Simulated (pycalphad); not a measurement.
## Effect of Fe content in Cu-Fe

CALPHAD calculation (pycalphad, COST 507 light-alloy database (1999)), 1 atm. The database dates from 1999; later assessments differ in places, in temperatures and in the compounds included. Amounts are mole fractions of atoms. Diffusion is slow at the low end, where real alloys seldom reach equilibrium.

| alloy | liquidus (K) | first solid | solidus (K) | phases at 700 K |
|---|---|---|---|---|
| Cu-0.34Fe (at.%) | 1359 | FCC_A1 | 1359 | FCC_A1 1.00, BCC_A2 under 0.01 |
| Cu-0.46Fe (at.%) | 1360 | FCC_A1 | 1359 | FCC_A1 1.00, BCC_A2 under 0.01 |
| Cu-1.38Fe (at.%) | 1364 | FCC_A1 | 1362 | FCC_A1 0.99, BCC_A2 0.01 |
| Cu-1.84Fe (at.%) | 1366 | FCC_A1 | 1364 | FCC_A1 0.98, BCC_A2 0.02 |

FCC_A1 is fcc; BCC_A2 is bcc.
